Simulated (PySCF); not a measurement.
Gas-phase reaction: Ge2H6 + C4H6 (butadiene) + 4 CH3 = 2 Ge(CH3)4

Method: PySCF energies plus ideal-gas RRHO corrections (1 bar). † marks an energy on the PBE0/def2-TZVP geometry and frequencies; other levels use their own. MP2 freezes the core. 6-31G* has spherical d functions here. Open shells (unrestricted): CH3 (multiplicity 2); the rest are closed-shell singlets. B3LYP is the form with VWN-RPA correlation. Ge: all electrons, no relativistic terms. MP2 isn't extrapolated to the basis-set limit.

```
level               ΔH°(298 K), kJ
------------------  --------------
B3LYP/6-31G*                   [?]
HF/6-31G*                     -722
HF/def2-TZVP†                  [?]
MP2/def2-TZVPP†                [?]
PBE0/def2-TZVP               -1044
ωB97M-V/def2-TZVP†           -1085
ωB97X-V/def2-TZVP†           -1097
```

**Question.** Some entries are withheld; supply them.

**Answer.** 
- B3LYP/6-31G*, ΔH°(298 K), kJ: -974
- HF/def2-TZVP†, ΔH°(298 K), kJ: -720
- MP2/def2-TZVPP†, ΔH°(298 K), kJ: -1146
